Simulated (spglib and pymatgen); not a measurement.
```cif
data_As4O16Tm4
_chemical_formula_sum 'Tm4 As4 O16'
_space_group_name_H-M_alt 'I41/amd :1'
_space_group_IT_number 141
_space_group_name_Hall 'I 4bw 2bw -1bw'
_cell_length_a 6.96248
_cell_length_b 6.96248
_cell_length_c 6.24488
_cell_angle_alpha 90.000
_cell_angle_beta 90.000
_cell_angle_gamma 90.000
loop_
_atom_site_label
_atom_site_type_symbol
_atom_site_symmetry_multiplicity
_atom_site_Wyckoff_symbol
_atom_site_fract_x
_atom_site_fract_y
_atom_site_fract_z
_atom_site_occupancy
Tm1 Tm 4 a 0.00000 0.00000 0.00000 1
As1 As 4 b 0.00000 0.00000 0.50000 1
O1 O 16 h 0.31664 0.00000 0.07192 1
```

**Question.** With the formal charges Tm +3, As +5, O -2, give the electrostatic site potentials and the Ewald energy per formula unit.

**Answer.** Ewald energy -289.21 eV per TmAsO4 (-27905 kJ/mol). Potentials: Tm (4a) -33.18 V, As (4b) -53.58 V, O (16h) 26.37 V (zero of potential: the cell average). This is the point-charge term alone, without repulsion, polarisation or covalency.

Structure: Materials Project mp-771977, relaxed with DFT. (spglib and pymatgen; tolerance 0.01 Å.)
